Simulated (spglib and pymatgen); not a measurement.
## SrTl in Pm-3m

Space group Pm-3m (No. 221); a = 4.063 Å, b = 4.063 Å, c = 4.063 Å, α = 90.00°, β = 90.00°, γ = 90.00°

```tsv
atom	site	symmetry	x	y	z
Sr	1a	m-3m	0.0000	0.0000	0.0000
Tl	1b	m-3m	0.5000	0.5000	0.5000
```

Question: How many optical modes are there at Γ, of which symmetry, and which show in IR and Raman spectra?

Answer: Point group m-3m, 2 atoms in the primitive cell, 6 modes. Γ = 2T1u. Acoustic: T1u. IR active: T1u. Raman active: none. Silent: none. (Labels as in phonopy's character tables, standard setting.)

Structure: Materials Project mp-2434, relaxed with DFT. (spglib and pymatgen; tolerance 0.01 Å.)
